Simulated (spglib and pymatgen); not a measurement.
**Sr2ErCu3(PbO4)2: one structure**

A powder of Sr2ErCu3(PbO4)2 is tetragonal.

Simulated powder pattern, Cu Kα, λ = 1.54184 Å (kinematic, ideal powder, no thermal factors, no anomalous dispersion; the 18 strongest lines at most, above 1 %, up to 2θ = 90°):

```json
[
 {"2θ (°)": "11.07", "I/Imax (%)": "13"},
 {"2θ (°)": "23.92", "I/Imax (%)": "29"},
 {"2θ (°)": "27.91", "I/Imax (%)": "11"},
 {"2θ (°)": "32.40", "I/Imax (%)": "100"},
 {"2θ (°)": "33.12", "I/Imax (%)": "67"},
 {"2θ (°)": "41.30", "I/Imax (%)": "17"},
 {"2θ (°)": "43.85", "I/Imax (%)": "22"},
 {"2θ (°)": "47.54", "I/Imax (%)": "31"},
 {"2θ (°)": "57.19", "I/Imax (%)": "9.1"},
 {"2θ (°)": "57.34", "I/Imax (%)": "15"},
 {"2θ (°)": "58.71", "I/Imax (%)": "38"},
 {"2θ (°)": "64.77", "I/Imax (%)": "8.9"},
 {"2θ (°)": "67.84", "I/Imax (%)": "8.6"},
 {"2θ (°)": "68.15", "I/Imax (%)": "7.7"},
 {"2θ (°)": "69.51", "I/Imax (%)": "9.4"},
 {"2θ (°)": "77.48", "I/Imax (%)": "8.1"},
 {"2θ (°)": "78.79", "I/Imax (%)": "8.2"},
 {"2θ (°)": "79.19", "I/Imax (%)": "11"}
]
```

Q: Assign Miller indices and find the cell.

A: Centring P, a = b = 3.825 Å, c = 15.982 Å, α = β = γ = 90.00°. Lines: 11.07° (002), 23.92° (101), 27.91° (005), 32.40° (104), 33.12° (110), 41.30° (106), 43.85° (115), 47.54° (200), 57.19° (109), 57.34° (118), 58.71° (214), 64.77° (216), 67.84° (208), 68.15° (1 1 10), 69.51° (220), 77.48° (219), 78.79° (304), 79.19° (310). The structure behind the pattern has space group P4/mmm (No. 123); the lines alone need not fix it.

Coordinates from mp-14825 of the Materials Project (computed, not measured). Analysis: spglib and pymatgen, 0.01 Å.
